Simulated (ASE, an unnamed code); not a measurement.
# Relaxing Na2H14C6S2Cl2O9 (C2/c) (140 atoms)

Wanted: the relaxed structure of Na2H14C6S2Cl2O9 (C2/c) (140 atoms) and its electronic structure.

Main program and level: unnamed code; Kohn-Sham DFT, PBE+D4, PAW (set soft_2), plane waves.

### Step 1. The structure

The cell holds 140 atoms: 8 Na, 56 H, 24 C, 8 S, 8 Cl and 36 O. Its edges and angles: a = 28.523 Å, b = 5.276 Å, c = 10.722 Å, α = 90.0°, β = 101.7°, γ = 90.0°. It derives from Na2H14C6S2Cl2O9 (C2/c), repeated 1×1×1. Na2H14C6S2Cl2O9, space group C2/c, structure from the Crystallography Open Database, 1 x 1 x 1 conventional cells; every coordinate displaced by a Gaussian of 0.01 Å; bonds to H set to neutron lengths (C-H 1.089, N-H 1.015, O-H 0.983, B-H 1.19 Å) where the listed ones are shorter.

Limits known from the start: The cell is under 6 Å thick along one periodic direction, so every atom has periodic images of itself close by, which move with it.

### Step 2. Single point at the start

The forces at the start show how far the geometry lies from a minimum of this functional.

Input file input.yaml:

```yaml
crystal:
  lattice:
    - [28.523, 0.0, 0.0]
    - [0.0, 5.2756, 0.0]
    - [-2.16879, 0.0, 10.50036]
  atoms:
    - { symbol: Na, position: [0.04353, 0.61573, 0.63172] }
    - { symbol: Na, position: [0.95771, 0.61261, 0.86852] }
    - { symbol: Na, position: [0.54337, 0.12013, 0.63159] }
    - { symbol: Na, position: [0.45668, 0.11519, 0.86858] }
    - { symbol: Na, position: [0.95758, 0.38653, 0.36831] }
    - { symbol: Na, position: [0.04341, 0.3858, 0.13171] }
    - { symbol: Na, position: [0.45716, 0.88326, 0.36929] }
    - { symbol: Na, position: [0.54359, 0.88466, 0.1328] }
    - { symbol: H, position: [0.15646, 0.19088, 0.45581] }
    - { symbol: H, position: [0.84318, 0.193, 0.04502] }
    - { symbol: H, position: [0.657, 0.693, 0.45316] }
    - { symbol: H, position: [0.34309, 0.69174, 0.04616] }
    - { symbol: H, position: [0.84374, 0.80662, 0.54705] }
    - { symbol: H, position: [0.15636, 0.8111, 0.95503] }
    - { symbol: H, position: [0.34349, 0.31102, 0.54475] }
    - { symbol: H, position: [0.65666, 0.30756, 0.95491] }
    - { symbol: H, position: [0.1259, 0.4731, 0.47804] }
    - { symbol: H, position: [0.87447, 0.47577, 0.01981] }
    - { symbol: H, position: [0.62548, 0.96887, 0.47848] }
    - { symbol: H, position: [0.37446, 0.97147, 0.02184] }
    - { symbol: H, position: [0.87375, 0.52758, 0.52093] }
    - { symbol: H, position: [0.12541, 0.52714, 0.9782] }
    - { symbol: H, position: [0.37415, 0.02929, 0.52177] }
    - { symbol: H, position: [0.62583, 0.03037, 0.97802] }
    - { symbol: H, position: [0.15275, 0.04022, 0.66724] }
    - { symbol: H, position: [0.84752, 0.04144, 0.83198] }
    - { symbol: H, position: [0.65179, 0.53628, 0.66941] }
    - { symbol: H, position: [0.34766, 0.53988, 0.83002] }
    - { symbol: H, position: [0.84756, 0.96395, 0.33066] }
    - { symbol: H, position: [0.1521, 0.95873, 0.17061] }
    - { symbol: H, position: [0.34755, 0.45886, 0.33095] }
    - { symbol: H, position: [0.65228, 0.46029, 0.16908] }
    [... 102 atom lines left out ...]
    - { symbol: O, position: [0.38959, 0.16643, 0.28698] }
    - { symbol: O, position: [0.6109, 0.16705, 0.21064] }
    - { symbol: O, position: [2.0e-05, 0.35525, 0.74842] }
    - { symbol: O, position: [0.50046, 0.85629, 0.74968] }
    - { symbol: O, position: [0.99974, 0.64718, 0.2502] }
    - { symbol: O, position: [0.50059, 0.14657, 0.251] }
kpoints:
  mp_grid: { grid: [1, 2, 1] }
hamiltonian:
  xc: pbe
  dispersion: d4
scf:
  occupations: { method: fixed }
output:
  forces: true
  stress: true
  populations: true
  dos:
    method: { smearing: { sigma: 0.15 } }
    de: 0.1
    projected: { site_lists: { C: [C], Cl: [Cl], H: [H], Na: [Na], O: [O] } }
  eigenvalues: true
```

Launch:

```sh
dft run input.yaml --threads 4 --pin off --max-ram 8192MiB --backend cpu --events-out ev --progress --plain --runs-dir out
```

Numbers of over 12 decimals in the logs are rounded to 6 here.

What it wrote:

```text
Engine: dft, aarch64-unknown-linux-gnu
Pseudopotentials: kind: paw
Pseudopotential: Na, paw, valence charge 9, recommended cutoff 420 eV (normal), Na.paw
Pseudopotential: H, paw, valence charge 1, recommended cutoff 420 eV (normal), H.paw
Pseudopotential: C, paw, valence charge 4, recommended cutoff 420 eV (normal), C.paw
Pseudopotential: S, paw, valence charge 6, recommended cutoff 420 eV (normal), S.paw
Pseudopotential: Cl, paw, valence charge 7, recommended cutoff 420 eV (normal), Cl.paw
Pseudopotential: O, paw, valence charge 6, recommended cutoff 420 eV (normal), O.paw
[... 5 lines on functional and potentials left out ...]
Crystal: 140 atoms, lattice volume = 1580.052 Å³
Basis set: ecut = 420 eV, 30791 PW (Γ), exchange–correlation on 384×72×144 points (8 copies of the dense FFT grid, shifted against one another)
Bands: 412, of which v1, the nominal top of the filled ones, is band 272 counted from 1 (271 counted from 0)
Symmetry: 1 space group operations
Space group: P1 (ITA 1), of the structure as read, at distance tolerance 1.2e-4 Å
k-points: 2
[... 13 lines on functional and potentials left out ...]
Initial density: superposition of atomic densities (neutral atoms: chi_scale 0, normalization atom), corrected by the library's trained network
Initial wavefunctions: pseudopotential atomic-orbital guess
Functional: x = pbe(κ = 0.804, μ = 0.219515), c = pbe(β = 0.066725)
SCF iter   1: F=—  HF=-55108.778685 eV  |F-HF|=—  |Δ(HF+E_count)|=         —  Δρ=3.95e-3  dr2=4.52e-1  ethr=1.77e-3  ⟨swp⟩=4.0  Hψ=3146  notcnv=0  defer=274
preconditioner: auto → Resta (q_TF=auto, 2.284 Å⁻¹)  ε∞=2.5  [insulator: Δε(μ)=5.089 eV  Ē_g=17.480 eV  n_scr=302 (ndim 8)  ℏωp=21.5 eV  f_vac=0.181  ε∞_Penn≈2.5]
SCF iter   2: F=—  HF=-55108.618328 eV  |F-HF|=—  |Δ(HF+E_count)|=   1.60e-1  Δρ=1.93e-3  dr2=6.85e-2  ethr=8.31e-5  ⟨swp⟩=2.5  Hψ=1275  notcnv=0  defer=276
SCF iter   3: F=—  HF=-55108.628879 eV  |F-HF|=—  |Δ(HF+E_count)|=   1.06e-2  Δρ=8.41e-4  dr2=1.28e-2  ethr=1.26e-5  ⟨swp⟩=2.0  Hψ=1028  notcnv=0  defer=276
SCF iter   4: F=—  HF=-55108.629197 eV  |F-HF|=—  |Δ(HF+E_count)|=   3.18e-4  Δρ=3.54e-4  dr2=1.58e-3  ethr=2.36e-6  ⟨swp⟩=2.0  Hψ=1089  notcnv=0  defer=276
SCF iter   5: F=—  HF=-55108.629439 eV  |F-HF|=—  |Δ(HF+E_count)|=   2.42e-4  Δρ=1.20e-4  dr2=2.21e-4  ethr=2.90e-7  ⟨swp⟩=2.0  Hψ=1083  notcnv=0  defer=276
SCF iter   6: F=—  HF=-55108.629500 eV  |F-HF|=—  |Δ(HF+E_count)|=   6.08e-5  Δρ=5.37e-5  dr2=3.73e-5  ethr=4.06e-8  ⟨swp⟩=2.5  Hψ=1077  notcnv=0  defer=267
SCF iter   7: F=—  HF=-55108.630012 eV  |F-HF|=—  |Δ(HF+E_count)|=   5.12e-4  Δρ=1.90e-5  dr2=4.83e-6  ethr=6.85e-9  ⟨swp⟩=2.5  Hψ=1224  notcnv=0  defer=267
SCF iter   8: F=—  HF=-55108.630016 eV  |F-HF|=—  |Δ(HF+E_count)|=   3.93e-6  Δρ=6.08e-6  dr2=5.25e-7  ethr=8.87e-10  ⟨swp⟩=2.0  Hψ=1081  notcnv=0  defer=267
SCF iter   9: F=-55108.630016 eV  HF=-55108.630016 eV  |F-HF|=2.39e-8  |Δ(HF+E_count)|=   4.86e-7  Δρ=2.37e-6  dr2=7.42e-8  ethr=1.84e-11  ⟨swp⟩=17.0  Hψ=5754  notcnv=0
SCF 1 converged in 9 iterations: F = -55108.630016 eV  dr2 = 7.42e-8
  greatest PAW one-centre occupation: 0.999 electrons in one spin orbital (limit 2), on the Na atom at site 0 (counted from 0), in its partial waves of l = 0
SCF converged after 9 iterations
Free energy (F): -55108.630016 eV
Harris-Foulkes:  -55108.630016 eV  (|F-HF|=2.39e-8)
Internal energy: -55108.630016 eV  (E = F + TS)
E sigma→0 (E₀):  -55108.630016 eV
Fermi energy:    0.578210 eV
--- Per-component energies (eV) ---
  E_band       = -4784.880476
  E_kinetic    = 12543.360167
  E_local      = -58681.122926  (includes V_loc(G=0)·N_el)
  E_nonlocal   = 3840.250120
  E_hartree    = 23466.620593
  E_xc         = -6279.037441
  E_vxc        = -7570.950343  (∫ρ·V_xc dr)
  E_paw        = -20311.094029  (= ΣΔE_a)
  E_vpaw       = -1849.675467  (= ΣTr[D̂ρ^β])
  E_aug_tail   = 0.015110  (compensation charges beyond the density's cutoff)
  E_ewald      = -9677.573139
  E_disp       = -10.048471  (pairwise vdW)
  E_smearing   = -0.000000  (= −TS)
  E_closure    = -0.000000  (closes the sum)
  Σ components = -55108.630016   (vs F -55108.630016, Δ=0.00e0)
--- Forces (eV/Å), atoms counted from 1 ---
  atom   1  Na     0.00227079    -0.01472102    -0.06679036
  atom   2  Na    -0.08182020    -0.01281218     0.09413974
  atom   3  Na    -0.00463440    -0.09306469    -0.02204808
  atom   4  Na     0.02762298    -0.00228249     0.05668579
  atom   5  Na    -0.08886230    -0.01853051     0.08808387
  atom   6  Na    -0.02146435     0.00468652    -0.01568849
  atom   7  Na    -0.03295942     0.06282028     0.01126166
  atom   8  Na     0.00749174     0.02248228    -0.09927661
  atom   9  H      0.21238622    -0.24521299    -0.43020646
  atom  10  H     -0.03893389    -0.10732457     0.24135056
  atom  11  H     -0.22045647    -0.06969154    -0.01498155
  atom  12  H      0.42288837     0.02635464     0.00655405
  atom  13  H      0.33590846     0.01844014    -0.04144149
  atom  14  H      0.45777796     0.25317940    -0.38285880
[...]
atom 139  O      0.17847192    -0.38328569     0.19595816
  atom 140  O     -0.80646336    -0.45887038    -0.84306690
  max |Σ_I F_I| component: 8.12e-5 eV/Å
--- Stress (GPa, compression-positive) ---
        2.329476      -0.137082      -0.170327
       -0.137082       2.732334      -0.011754
       -0.170328      -0.011754       2.453436
  P = ⅓ Tr σ = 2.5051 GPa (25.051 kbar)
--- Band table (eV) ---
  k-point 0: bands = ["-47.7780", "-47.7068", "-47.6953", "-47.6835", [... 396 levels ...], "12.2092", "12.2372", "12.2473", "12.2754", "12.3386", "12.3484", "12.3752", "12.4123", "12.5779", "12.6431", "12.6904", "12.6991"]
  k-point 1: bands = ["-47.7780", "-47.7068", "-47.6953", "-47.6835", [... 396 levels ...], "12.1634", "12.1991", "12.2309", "12.2405", "12.2585", "12.2797", "12.3255", "12.3394", "12.3675", "12.3867", "12.4469", "12.4673"]
--- Löwdin populations: 140 sites ---
  site symbol       q [e]
     0     Na      8.2458
     1     Na      8.2456
     2     Na      8.2450
[...]
139      O      6.7078
  spilling = 0.013736 (of n_electrons = 544.000000)
```

Wall time 2 min (4 threads of Arm Neoverse N1, shared host); peak memory 5.7 GiB.

The run gave:

```
free energy                                      : -55108.6300 eV
free energy per atom                             : -393.6331 eV/atom
SCF cycles                                       : 9
pressure                                         : 2.505 GPa
r.m.s. force component                           : 0.5837 eV/Å
longest force                                    : 3.289 eV/Å
Fermi energy                                     : 0.5782 eV
gap (highest filled to lowest empty level) : 4.711 eV
spilling of the projection                       : 0.01374
```

The r.m.s. force component of 0.58 eV/Å and the pressure of 2.5 GPa set the starting point.

Neighbours are counted within 1.21 Å (H-O), 1.34 Å (H-C), 1.73 Å (O-C), 2.88 Å (O-Na), 1.88 Å (O-S), 1.85 Å (C-C), 2.17 Å (C-Cl), 2.17 Å (C-S).

Length of the force by element and coordination:

```csv
element,coordination,atoms,mean length of the force (eV/Å),spread,least,most
C,all,24,1.07,0.418,0.367,1.93
Cl,all,8,0.279,0.126,0.143,0.472
H,all,56,0.465,0.271,0.111,1.49
Na,all,8,0.085,0.0317,0.027,0.127
O,all,36,1.12,0.742,0.150,3.29
O,2,16,1.32,0.756,0.150,3.29
O,3,16,1.03,0.730,0.167,2.96
O,4,4,0.678,0.391,0.207,1.25
S,all,8,1.76,0.743,0.702,2.82
```

### Step 3. Relaxation

With the cell held, the atoms are moved downhill towards a nearby minimum.

input.yaml, the sections that differ from step 2:

```yaml
output:
  forces: true
relax:
  f_tol: 0.03
  max_steps: 162
# crystal, kpoints, hamiltonian, scf: as in step 2
```

What it wrote:

```text
[...]
Crystal: 140 atoms, lattice volume = 1580.052 Å³
Basis set: ecut = 420 eV, 30791 PW (Γ), exchange–correlation on 384×72×144 points (8 copies of the dense FFT grid, shifted against one another)
Bands: 412, of which v1, the nominal top of the filled ones, is band 272 counted from 1 (271 counted from 0)
Symmetry: 1 space group operations
[...]
k-points: 2
[...]
SCF iter   1: F=—  HF=-55108.779828 eV  |F-HF|=—  |Δ(HF+E_count)|=         —  Δρ=3.94e-3  dr2=4.51e-1  ethr=1.77e-3  ⟨swp⟩=4.0  Hψ=2804  notcnv=0  defer=274
[...]
SCF iter   3: F=—  HF=-55108.628742 eV  |F-HF|=—  |Δ(HF+E_count)|=   1.06e-2  Δρ=8.38e-4  dr2=1.27e-2  ethr=1.25e-5  ⟨swp⟩=2.5  Hψ=975  notcnv=0  defer=162
automatic band count: iteration 3 solves 355 bands in place of 412: the levels show a gap, and the empty bands left out lie too high to hold charge; the band table lists the bands solved (type scf.n_extra_bands for more)
SCF iter   4: F=—  HF=-55108.629711 eV  |F-HF|=—  |Δ(HF+E_count)|=   9.69e-4  Δρ=3.57e-4  dr2=1.59e-3  ethr=2.33e-6  ⟨swp⟩=2.0  Hψ=1114  notcnv=0  defer=162
[...]
SCF iter   7: F=-55108.630014 eV  HF=-55108.630012 eV  |F-HF|=2.88e-6  |Δ(HF+E_count)|=   1.00e-5  Δρ=1.85e-5  dr2=4.70e-6  ethr=4.14e-9  ⟨swp⟩=4.0  Hψ=2098  notcnv=0
SCF 1 converged in 7 iterations: F = -55108.630014 eV  dr2 = 4.70e-6
[...]
relax step   1: F+E_penalty+E_count = -55108.63001445 eV  Δ(F+E_penalty+E_count) = +0.000e0 eV  max|allowed force component| = 3.030e0 eV/Å  Δτ_max = 0.0000 Å  (7 SCF iters, dr2 threshold 2.25e-5 eV, accepted)
[... from here on, the SCF cycles and remarks between the steps are left out ...]
relax step   2: F+E_penalty+E_count = -55109.67853447 eV  Δ(F+E_penalty+E_count) = -1.049e0 eV  max|allowed force component| = 1.649e0 eV/Å  Δτ_max = 0.1176 Å  (6 SCF iters, dr2 threshold 1.00e-4 eV, accepted)
relax step   3: F+E_penalty+E_count = -55110.00482525 eV  Δ(F+E_penalty+E_count) = -3.263e-1 eV  max|allowed force component| = 6.119e-1 eV/Å  Δτ_max = 0.2000 Å  (6 SCF iters, dr2 threshold 1.00e-4 eV, accepted)
relax step   4: F+E_penalty+E_count = -55110.14700188 eV  Δ(F+E_penalty+E_count) = -1.422e-1 eV  max|allowed force component| = 3.122e-1 eV/Å  Δτ_max = 0.1985 Å  (6 SCF iters, dr2 threshold 5.16e-5 eV, accepted)
relax step   5: F+E_penalty+E_count = -55110.20504377 eV  Δ(F+E_penalty+E_count) = -5.804e-2 eV  max|allowed force component| = 3.844e-1 eV/Å  Δτ_max = 0.1929 Å  (7 SCF iters, dr2 threshold 1.34e-5 eV, accepted)
relax step   6: F+E_penalty+E_count = -55110.24200013 eV  Δ(F+E_penalty+E_count) = -3.696e-2 eV  max|allowed force component| = 3.441e-1 eV/Å  Δτ_max = 0.1469 Å  (6 SCF iters, dr2 threshold 3.85e-5 eV, accepted)
relax step   7: F+E_penalty+E_count = -55110.23262891 eV  Δ(F+E_penalty+E_count) = +9.371e-3 eV  max|allowed force component| = 2.954e-1 eV/Å  Δτ_max = 0.0639 Å  (6 SCF iters, dr2 threshold 9.49e-5 eV, rejected (line search))
relax step   8: F+E_penalty+E_count = -55110.26335701 eV  Δ(F+E_penalty+E_count) = -2.136e-2 eV  max|allowed force component| = 1.037e-1 eV/Å  Δτ_max = 0.0308 Å  (9 SCF iters, accepted)
relax step   9: F+E_penalty+E_count = -55110.27144067 eV  Δ(F+E_penalty+E_count) = -8.084e-3 eV  max|allowed force component| = 2.584e-2 eV/Å  Δτ_max = 0.0583 Å  (8 SCF iters, dr2 threshold 9.78e-7 eV, accepted)
relax step  10: F+E_penalty+E_count = -55110.27144080 eV  Δ(F+E_penalty+E_count) = -1.271e-7 eV  max|allowed force component| = 2.583e-2 eV/Å  Δτ_max = 0.0000 Å  (3 SCF iters, accepted)
relax step  11: F+E_penalty+E_count = -55110.27488089 eV  Δ(F+E_penalty+E_count) = -3.440e-3 eV  max|allowed force component| = 2.921e-2 eV/Å  Δτ_max = 0.0342 Å  (9 SCF iters, accepted)
SCF converged after 9 iterations
Free energy (F): -55110.274881 eV
[...]
Internal energy: -55110.274881 eV  (E = F + TS)
E sigma→0 (E₀):  -55110.274881 eV
Fermi energy:    0.475058 eV
[...]
--- Forces (eV/Å), atoms counted from 1 ---
  atom   1  Na    -0.00457384    -0.00177226     0.00075242
  atom   2  Na    -0.00251080    -0.00406088     0.00010388
  atom   3  Na     0.00254125    -0.00098299    -0.00018816
  atom   4  Na    -0.00336120    -0.00156987     0.00063808
  atom   5  Na    -0.00280947     0.00461101     0.00214786
  atom   6  Na    -0.00607839     0.00206626     0.00160646
  atom   7  Na    -0.00060401     0.00173353    -0.00231261
  atom   8  Na     0.00321595     0.00051641    -0.00261906
  atom   9  H      0.00193891     0.00050463    -0.00150054
  atom  10  H      0.00353302    -0.00014480    -0.00043522
  atom  11  H     -0.00087319    -0.00179912    -0.00139881
  atom  12  H      0.00067521     0.00044559    -0.00159525
  atom  13  H      0.00410391     0.00070173    -0.00092623
  atom  14  H      0.00235648     0.00012341    -0.00229445
[...]
atom 139  O     -0.00321155    -0.00550585    -0.00602560
  atom 140  O      0.00357985    -0.01419989    -0.00220979
  max |Σ_I F_I| component: 6.14e-5 eV/Å
--- Relaxed structure (11 steps of the walk, 10 accepted, 0 SCFs on fresh bases) ---
  F+E_penalty+E_count = -55110.27488089 eV   max|allowed force component| = 2.921e-2 eV/Å
  atoms:
    - { symbol: Na, position: [0.044877, 0.613851, 0.639590] }
    - { symbol: Na, position: [0.957765, 0.595525, 0.876028] }
    - { symbol: Na, position: [0.542467, 0.083336, 0.630135] }
    - { symbol: Na, position: [0.455675, 0.125895, 0.865976] }
[...]
- { symbol: O, position: [0.496741, 0.152184, 0.228111] }
```

It took 8.2 min on 4 threads; peak memory 5.4 GiB; 32 min of CPU time.

Step by step:

```csv
step,energy less that of the first step (eV),largest force component (eV/Å)
1,0.0000,3.0295
2,-1.0485,1.6488
3,-1.3748,0.6119
4,-1.5170,0.3122
5,-1.5750,0.3844
6,-1.6120,0.3441
7,-1.6026,0.2954
8,-1.6333,0.1037
9,-1.6414,0.0258
10,-1.6414,0.0258
11,-1.6449,0.0292
```

Relaxation step 7 was tried and not accepted.

The atoms that moved most (Å):

```csv
atom,dx,dy,dz,length
H64,-0.130,0.268,-0.495,0.577
H60,0.133,-0.249,0.470,0.548
H63,-0.051,-0.276,-0.433,0.516
H59,0.062,0.267,0.402,0.487
H57,-0.124,-0.271,-0.361,0.468
H62,-0.107,0.245,-0.364,0.451
H61,-0.037,-0.263,-0.317,0.414
H58,-0.037,0.270,-0.300,0.405
```

The relaxation changed the energy by -11.7 meV/atom, and atoms moved by 0.18 Å r.m.s., 0.58 Å at most.

### Step 4. Local order after relaxation

Bonds before and after, by the cutoffs listed below:

```csv
pair,bonds before,bonds after,mean before (Å),mean after (Å),spread before (Å),spread after (Å)
H-O,16,16,0.982,0.985,0.012,0.005
H-C,40,40,1.091,1.098,0.013,0.002
O-C,8,8,1.419,1.420,0.010,0.002
O-Na,48,48,2.394,2.402,0.052,0.053
O-S,24,24,1.456,1.479,0.017,0.011
C-C,16,16,1.517,1.529,0.026,0.008
C-Cl,8,8,1.787,1.805,0.014,0.001
C-S,8,8,1.771,1.798,0.016,0.001
```

Density 1.73 g/cm³, 11.29 Å³ an atom.

Pair distribution functions g(r), in bins of 0.2 Å:

```csv
r (Å),total,H-H,H-O,H-C,H-Cl,H-Na,H-S
0.90,1.08,0.00,5.25,0.00,0.00,0.00,0.00
1.10,2.18,0.00,0.00,15.90,0.00,0.00,0.00
1.30,0.00,0.00,0.00,0.00,0.00,0.00,0.00
1.50,1.50,0.69,0.00,0.00,0.00,0.00,0.00
1.70,0.64,2.04,0.81,0.00,0.00,0.00,0.00
1.90,0.39,0.00,0.40,0.96,0.00,0.00,0.00
2.10,0.85,0.73,0.81,4.16,0.00,0.00,0.00
2.30,0.72,0.22,0.00,0.56,3.98,0.00,4.07
2.50,1.31,2.74,0.35,0.00,0.00,0.00,0.00
2.70,1.31,0.11,2.06,2.02,0.00,0.77,2.88
2.90,0.90,0.41,2.10,0.21,1.47,2.77,0.65
3.10,0.91,1.79,0.79,0.59,1.86,1.21,1.05
3.30,0.98,0.64,1.19,0.00,3.59,1.04,1.27
3.50,1.07,1.00,0.81,0.67,1.84,1.39,0.47
3.70,0.73,0.50,0.64,0.58,1.34,0.70,0.82
3.90,1.02,1.41,0.74,1.09,0.74,1.48,0.27
4.10,0.87,0.87,0.74,1.11,0.41,1.10,0.89
4.30,0.85,0.48,0.62,1.24,1.05,1.36,1.06
4.50,0.97,0.66,0.78,0.78,2.13,0.55,1.99
4.70,0.96,0.69,0.75,0.84,0.57,0.77,0.51
4.90,0.83,0.80,0.78,1.04,0.65,0.94,0.93
5.10,1.08,1.50,1.41,1.13,0.65,1.33,0.43
5.30,1.41,2.08,1.00,1.41,1.19,0.45,0.19
5.50,1.02,1.16,0.89,1.07,0.79,0.65,0.18
5.70,1.02,0.76,0.89,1.16,1.81,0.60,0.82
5.90,1.08,0.75,0.96,1.19,1.25,0.41,1.16
6.10,1.09,1.19,1.27,1.15,0.79,0.78,1.74
6.30,1.17,1.42,1.12,1.28,0.74,0.92,1.76
```

Bonds by pair of elements; cutoffs follow the first minimum of g(r), held within bounds set by covalent radii, and pairs that aren't listed don't count as bonded:

```csv
pair A-B,cutoff (Å),bonds,mean length (Å),spread (Å),shortest (Å),B about A,A about B
H-O,1.21,16,0.985,0.005,0.979,0.286,0.444
H-C,1.34,40,1.10,0.002,1.09,0.714,1.67
O-C,1.73,8,1.42,0.002,1.42,0.222,0.333
O-Na,2.93,48,2.40,0.053,2.27,1.33,6
O-S,1.93,24,1.48,0.011,1.47,0.667,3
C-C,1.85,16,1.53,0.008,1.52,1.33,1.33
C-Cl,2.17,8,1.80,0.001,1.80,0.333,1
C-S,2.21,8,1.80,0.001,1.80,0.333,1
```

How many atoms have how many bonded neighbours:

```csv
element,mean,1,2,3,4,6
C,4,0,0,0,24,0
Cl,1,8,0,0,0,0
H,1,56,0,0,0,0
Na,6,0,0,0,0,8
O,2.67,0,16,16,4,0
S,4,0,0,0,8,0
```

Bond angles (no mean is given where the spread exceeds 20°):

```csv
angle,count,mean (°),spread (°)
O-Na-O,120,-,-
C-C-H,48,110,1.3
Na-O-S,32,134,4.8
O-S-O,24,112,1.6
C-S-O,24,106,1
```

Bond length by coordination (bonds to H left out):

```csv
element,coordination,atoms,mean bond length (Å)
O,2,16,1.92
O,3,16,2.04
O,4,4,2.38
```

By these cutoffs all C atoms have 4, all Cl atoms have 1, all H atoms have 1 and all Na atoms have 6 bonded neighbours.

[end of part 1 of 2]

[Logs are printed without paths, hosts, clocks, repeated set-up lines and the standing remarks that a program may print on its own settings, such as how far it seeks lower states.]

[Hosts, paths, dates, database ids (printed as entryN), source tags and the programs' standing remarks are cut or masked in the printed files.]
